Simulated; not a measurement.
Planning a run of the program on K2SiGeF6 (perovskite-derived) (P4/mmm). The input:

```yaml
crystal:
  lattice:
    - [4.2694106966, 0.0, 0.0]
    - [0.0, 4.2694106966, 0.0]
    - [0.0, 0.0, 8.4674081925]
  atoms:
    - { symbol: K, position: [0.0, 0.0, 0.7577125959] }
    - { symbol: K, position: [0.0, 0.0, 0.2422874041] }
    - { symbol: Si, position: [0.5, 0.5, 0.0] }
    - { symbol: Ge, position: [0.5, 0.5, 0.5] }
    - { symbol: F, position: [0.5, 0.5, 0.7595266658] }
    - { symbol: F, position: [0.5, 0.5, 0.2404733342] }
    - { symbol: F, position: [0.5, 0.0, 0.0] }
    - { symbol: F, position: [0.5, 0.0, 0.5] }
    - { symbol: F, position: [0.0, 0.5, 0.0] }
    - { symbol: F, position: [0.0, 0.5, 0.5] }
kpoints:
  mp_grid: { grid: [4, 4, 2] }
hamiltonian:
  xc: lda
scf:
  occupations: { method: fixed }
gw:
  n_empty_bands: 116
  ecut_chi: 48
  qp_bands: [v3, c3]
  qp_kpoints: band_edges
  screening: { model: contour_deformation }
```

```sh
dft run input.yaml --threads 4 --pin off --max-ram 17510MiB --backend cpu --events-out ev --progress --plain --runs-dir out
```

Question: Estimate wall time and host memory on 4 threads of Arm Neoverse V2, shared host.

It took 30 s; on shared hardware allow 15 s to 59 s. Peak host memory was 0.67 GiB. The sizes that set the cost: 3005 plane waves a state, 12 irreducible k points, 155 bands summed, 117 plane waves in the screening and 9 SCF cycles.

The screening grows as filled bands × empty bands × pairs of k points, times the square of the screening basis for the matrix.

[Paths, hosts, dates, memory and timing lines, banners, echoed tables and standing remarks are left out of the program output.]

[Logs are printed without paths, hosts, clocks, repeated set-up lines and the standing remarks that a program may print on its own settings, such as how far it seeks lower states.]

[Runs of the session that timed out or met a known fault of the program may be left out.]

[Cells called generated may have been cut or substituted from an entry of the Crystallography Open Database or the Materials Project.]

[Hosts, paths, dates, database ids (printed as entryN), source tags and the programs' standing remarks are cut or masked in the printed files.]
